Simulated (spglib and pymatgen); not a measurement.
As₂S₃: a form to analyse

An unreduced description of a crystal follows.

```cif
data_As8S12
_chemical_formula_sum 'As8 S12'
_space_group_name_H-M_alt 'P 1'
_space_group_IT_number 1
_cell_length_a 15.18459
_cell_length_b 10.99284
_cell_length_c 4.47180
_cell_angle_alpha 114.003
_cell_angle_beta 89.617
_cell_angle_gamma 127.364
loop_
_space_group_symop_operation_xyz
  'x, y, z'
loop_
_atom_site_label
_atom_site_type_symbol
_atom_site_fract_x
_atom_site_fract_y
_atom_site_fract_z
_atom_site_occupancy
As1 As 0.16068 0.83734 0.40215 1
As2 As 0.19340 0.37006 0.74207 1
As3 As 0.44393 0.10786 0.67162 1
As4 As 0.69340 0.98468 0.85669 1
As5 As 0.91015 0.07408 0.44714 1
As6 As 0.41015 0.71416 0.58722 1
As7 As 0.66068 0.45196 0.51677 1
As8 As 0.94393 0.74794 0.81170 1
S1 S 0.82696 0.18192 0.39790 1
S2 S 0.32696 0.43994 0.15592 1
S3 S 0.54759 0.74334 0.89671 1
S4 S 0.27299 0.64552 0.86102 1
S5 S 0.58109 0.17650 0.39782 1
S6 S 0.04759 0.31978 0.97315 1
S7 S 0.30649 0.07868 0.36213 1
S8 S 0.02712 0.64010 0.86094 1
S9 S 0.77299 0.86840 0.58390 1
S10 S 0.08109 0.95362 0.67494 1
S11 S 0.80649 0.50224 0.28569 1
S12 S 0.52712 0.38208 0.10292 1
```

Task: What is the symmetry of this crystal? Give space group, standard cell and sites.

Result: Monoclinic, point group 2/m, Pearson symbol mP20; the primitive cell holds 20 atoms. Sites, in one of the equivalent choices of origin:

Space group P2₁/c (No. 14); a = 4.472 Å, b = 10.042 Å, c = 12.199 Å, α = 90.00°, β = 110.99°, γ = 90.00°

| atom | site | symmetry | x | y | z |
|---|---|---|---|---|---|
| As | 4e | 1 | 0.3622 | 0.3200 | 0.0169 |
| As | 4e | 1 | 0.0800 | 0.1927 | 0.2336 |
| S | 4e | 1 | 0.0555 | 0.7882 | 0.1206 |
| S | 4e | 1 | 0.1570 | 0.3886 | 0.1541 |
| S | 4e | 1 | 0.6025 | 0.1290 | 0.1001 |

Structure: Materials Project mp-641, relaxed with DFT. Analysis: spglib and pymatgen, 0.01 Å.
